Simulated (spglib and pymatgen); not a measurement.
Mg3V6(FeO6)4 in P-1

Space group P-1 (No. 2); a = 6.765 Å, b = 8.196 Å, c = 9.953 Å, α = 105.40°, β = 105.10°, γ = 102.33°

```
atom  site  symmetry       x       y       z
----  ----  --------  ------  ------  ------
Mg      1g        -1  0.0000  0.5000  0.5000
Mg      2i         1  0.2792  0.2864  0.7933
V       2i         1  0.1037  0.0966  0.3330
V       2i         1  0.2218  0.6588  0.2702
V       2i         1  0.5961  0.2726  0.1289
Fe      2i         1  0.6197  0.0490  0.3930
Fe      2i         1  0.0420  0.2101  0.0159
O       2i         1  0.0740  0.0561  0.1435
O       2i         1  0.5592  0.1365  0.2324
O       2i         1  0.1800  0.4406  0.1832
O       2i         1  0.0136  0.7214  0.1667
O       2i         1  0.7637  0.2159  0.0333
O       2i         1  0.1316  0.0279  0.6523
O       2i         1  0.5277  0.2257  0.7294
O       2i         1  0.6512  0.7445  0.0034
O       2i         1  0.3328  0.0407  0.4257
O       2i         1  0.2127  0.6975  0.4536
O       2i         1  0.7229  0.4880  0.2527
O       2i         1  0.1242  0.3091  0.4148
```

Task: Generate every atomic position in the conventional cell.

Result: 37 atoms, in fractional coordinates:

```json
[
 {"atom": "Mg", "x": "0.0000", "y": "0.5000", "z": "0.5000"},
 {"atom": "Mg", "x": "0.2792", "y": "0.2864", "z": "0.7933"},
 {"atom": "Mg", "x": "0.7208", "y": "0.7136", "z": "0.2067"},
 {"atom": "V", "x": "0.1037", "y": "0.0966", "z": "0.3330"},
 {"atom": "V", "x": "0.8963", "y": "0.9034", "z": "0.6670"},
 {"atom": "V", "x": "0.2218", "y": "0.6588", "z": "0.2702"},
 {"atom": "V", "x": "0.7782", "y": "0.3412", "z": "0.7298"},
 {"atom": "V", "x": "0.4039", "y": "0.7274", "z": "0.8711"},
 {"atom": "V", "x": "0.5961", "y": "0.2726", "z": "0.1289"},
 {"atom": "Fe", "x": "0.3803", "y": "0.9510", "z": "0.6070"},
 {"atom": "Fe", "x": "0.6197", "y": "0.0490", "z": "0.3930"},
 {"atom": "Fe", "x": "0.0420", "y": "0.2101", "z": "0.0159"},
 {"atom": "Fe", "x": "0.9580", "y": "0.7899", "z": "0.9841"},
 {"atom": "O", "x": "0.0740", "y": "0.0561", "z": "0.1435"},
 {"atom": "O", "x": "0.9260", "y": "0.9439", "z": "0.8565"},
 {"atom": "O", "x": "0.4408", "y": "0.8635", "z": "0.7676"},
 {"atom": "O", "x": "0.5592", "y": "0.1365", "z": "0.2324"},
 {"atom": "O", "x": "0.1800", "y": "0.4406", "z": "0.1832"},
 {"atom": "O", "x": "0.8200", "y": "0.5594", "z": "0.8168"},
 {"atom": "O", "x": "0.0136", "y": "0.7214", "z": "0.1667"},
 {"atom": "O", "x": "0.9864", "y": "0.2786", "z": "0.8333"},
 {"atom": "O", "x": "0.2363", "y": "0.7841", "z": "0.9667"},
 {"atom": "O", "x": "0.7637", "y": "0.2159", "z": "0.0333"},
 {"atom": "O", "x": "0.1316", "y": "0.0279", "z": "0.6523"},
 {"atom": "O", "x": "0.8684", "y": "0.9721", "z": "0.3477"},
 {"atom": "O", "x": "0.4723", "y": "0.7743", "z": "0.2706"},
 {"atom": "O", "x": "0.5277", "y": "0.2257", "z": "0.7294"},
 {"atom": "O", "x": "0.3488", "y": "0.2555", "z": "0.9966"},
 {"atom": "O", "x": "0.6512", "y": "0.7445", "z": "0.0034"},
 {"atom": "O", "x": "0.3328", "y": "0.0407", "z": "0.4257"},
 {"atom": "O", "x": "0.6672", "y": "0.9593", "z": "0.5743"},
 {"atom": "O", "x": "0.2127", "y": "0.6975", "z": "0.4536"},
 {"atom": "O", "x": "0.7873", "y": "0.3025", "z": "0.5464"},
 {"atom": "O", "x": "0.2771", "y": "0.5120", "z": "0.7473"},
 {"atom": "O", "x": "0.7229", "y": "0.4880", "z": "0.2527"},
 {"atom": "O", "x": "0.1242", "y": "0.3091", "z": "0.4148"},
 {"atom": "O", "x": "0.8758", "y": "0.6909", "z": "0.5852"}
]
```

Coordinates from mp-19067 of the Materials Project (computed, not measured). Analysis: spglib and pymatgen, 0.01 Å.
